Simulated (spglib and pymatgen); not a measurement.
**K$_{5}$Sb$_{4}$ in C2/m**

Space group C2/m (No. 12); a = 12.4461 Å, b = 5.4875 Å, c = 11.3513 Å, α = γ = 90.00°, β = 111.70°

| atom | site | symmetry | x | y | z |
|---|---|---|---|---|---|
| K | 4i | m | 0.1004 | 0.0000 | 0.3914 |
| K | 4i | m | 0.2546 | 0.5000 | 0.1665 |
| K | 2a | 2/m | 0.0000 | 0.0000 | 0.0000 |
| Sb | 4i | m | 0.4557 | 0.0000 | 0.1766 |
| Sb | 4i | m | 0.3949 | 0.0000 | 0.3917 |

Problem. Decompose the zone-centre vibrations into irreducible representations and say which are IR or Raman active.

Solution. Point group 2/m, 9 atoms in the primitive cell, 27 modes. Γ = 8Ag + 4Bg + 5Au + 10Bu. Acoustic: Au + 2Bu. IR active: 4Au + 8Bu. Raman active: 8Ag + 4Bg. Silent: none. (Labels as in phonopy's character tables, standard setting.)

The structure is the DFT-relaxed one (GGA, GGA+U or r2SCAN) of Materials Project entry mp-30021. By spglib and pymatgen, symprec 0.01 Å.
